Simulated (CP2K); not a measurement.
CP2K 2026.2, DFT, PBE, Gaussian and plane waves, DZVP-MOLOPT bases, GTH-PBE potentials: Ge, atoms displaced (from the phase in space group 194, mp-1091415) (Ge8), 8 atoms. Basis and mesh were picked for this test and aren't claimed converged.

| Quantity | Value |
|---|---|
| cell | 4.00, 4.00, 13.16 Å; 90, 90, 120° |
| distance to the nearest atom | 2.40 to 2.43 Å |
| task | scf |
| basis | Ge=DZVP-MOLOPT-SR-GTH-q4 |
| GLOBAL/RUN_TYPE | ENERGY_FORCE |
| GLOBAL/PRINT_LEVEL | LOW |
| QS/METHOD | GPW |
| QS/EPS_DEFAULT | 1e-12 |
| MGRID/CUTOFF | 280 Ry |
| MGRID/REL_CUTOFF | 50 Ry |
| SCF/SCF_GUESS | ATOMIC |
| SCF/EPS_SCF | 1e-06 |
| SCF/MAX_SCF | 150 |
| SCF/DIAGONALIZATION/ALGORITHM | STANDARD |
| SCF/ADDED_MOS | 6 |
| SCF/SMEAR/METHOD | FERMI_DIRAC |
| SCF/SMEAR/ELECTRONIC_TEMPERATURE | [K] 300 |
| KPOINTS/SCHEME | MONKHORST-PACK 4 4 1 |
| KPOINTS/GAMMA_CENTERED | T |
| GLOBAL/PREFERRED_DIAG_LIBRARY | ELPA (default) |
| MGRID/NGRIDS | 4 (default) |
| basis functions | 104 |

Settings of this run: SCF/MIXING/METHOD = KERKER_MIXING, SCF/MIXING/ALPHA = 0.4, SCF/MIXING/NBUFFER = 8, SCF/MIXING/NMIXING = 2, SCF/MIXING/NSKIP = 0, SCF/MIXING/BETA = 0.5; 2 ranks.

```tsv
step	method	convergence	change of energy (Ha)
1	NoMix/Diag.	0.53053009	-3.17E+01
2	Kerker/Diag.	0.01897107	3.99E-01
3	Kerker/Diag.	0.00873290	-6.48E-02
4	Kerker/Diag.	0.00536195	-3.50E-02
5	Kerker/Diag.	0.00311838	-1.87E-02
6	Kerker/Diag.	0.00179928	-9.94E-03
7	Kerker/Diag.	0.00104521	-5.31E-03
8	Kerker/Diag.	0.00063351	-2.87E-03
9	Kerker/Diag.	0.00039294	-1.57E-03
10	Kerker/Diag.	0.00024571	-8.73E-04
11	Kerker/Diag.	0.00015476	-4.98E-04
12	Kerker/Diag.	0.00009827	-2.91E-04
13	Kerker/Diag.	0.00006299	-1.76E-04
14	Kerker/Diag.	0.00004057	-1.10E-04
15	Kerker/Diag.	0.00002624	-7.13E-05
16	Kerker/Diag.	0.00001704	-4.74E-05
17	Kerker/Diag.	0.00001110	-3.23E-05
18	Kerker/Diag.	0.00000726	-2.24E-05
19	Kerker/Diag.	0.00000476	-1.58E-05
20	Kerker/Diag.	0.00000313	-1.12E-05
21	Kerker/Diag.	0.00000206	-7.95E-06
22	Kerker/Diag.	0.00000136	-5.67E-06
23	Kerker/Diag.	0.00000090	-4.04E-06
```

It converged after 23 SCF steps.

Problem. The cycle is slow. Which setting should be changed?

Solution. This is not unique; one that fits is SCF/MIXING/METHOD = BROYDEN_MIXING (11 SCF steps), all else kept. The other changes of this size gave: SCF/MIXING/METHOD = MULTISECANT_MIXING (not converged). The first change moves the result by: energy under 0.001 meV/atom, forces (largest component) 0.0032 meV/Å. Counts are of single runs.
